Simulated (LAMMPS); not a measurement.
Chemical order in Au (fcc) with 50 % of Au sites Pt, bulk, by atom swaps with MD.

All values are model results, not measurements: classical MD, pair style eam, the elements' _u3.eam files (universal-3 set of Foiles, Baskes and Daw) (LAMMPS).

| T (K) | Warren-Cowley parameter Au-Pt, first shell (negative: neighbours more often than at random; error set to 0.002 at least) | energy change |
|---|---|---|
| 340 | 0.226 ± 0.007 | -4 meV/atom |
| 510 | 0.112 ± 0.004 | -2 meV/atom |
| 840 | 0.055 ± 0.003 | -2 meV/atom |

Errors shown are sampling errors alone.
